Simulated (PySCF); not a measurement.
Gas-phase reaction: 2 B₂H₆ + 2 B + 3 Cl₂ ⇌ 6 BH₂Cl

Energies from PySCF, thermal terms from the rigid-rotor harmonic-oscillator model, ideal gas at 1 bar. † marks an energy on the PBE0/def2-TZVP geometry and frequencies; other levels use their own. CCSD(T) freezes the core. 6-31G* has spherical d functions here. Open shells (unrestricted): B (multiplicity 2); the rest are closed-shell singlets. Spin-orbit splitting is ignored; it lowers the true energy and changes the entropy of B. B3LYP is the form with VWN-RPA correlation. BH₂Cl: computed as isolated molecules; such fragments, hydroxides, amides, oligomers or adducts are transient or little studied in the gas. CCSD(T) isn't extrapolated to the basis-set limit.

| level | ΔH°(298 K), kJ |
|---|---|
| B3LYP/def2-TZVP† | -1716 |
| CCSD(T)/def2-TZVPP† | … |
| HF/6-31G* | … |
| HF/def2-TZVP† | -1735 |
| M06-2X/def2-TZVP† | -1735 |
| PBE/def2-SVP | -1768 |
| PBE0/def2-SVP† | … |
| PBE0/def2-TZVP | … |

Task: Fill in the missing entries.

Result: 
- CCSD(T)/def2-TZVPP†, ΔH°(298 K), kJ: -1695
- HF/6-31G*, ΔH°(298 K), kJ: -1851
- PBE0/def2-SVP†, ΔH°(298 K), kJ: -1813
- PBE0/def2-TZVP, ΔH°(298 K), kJ: -1702
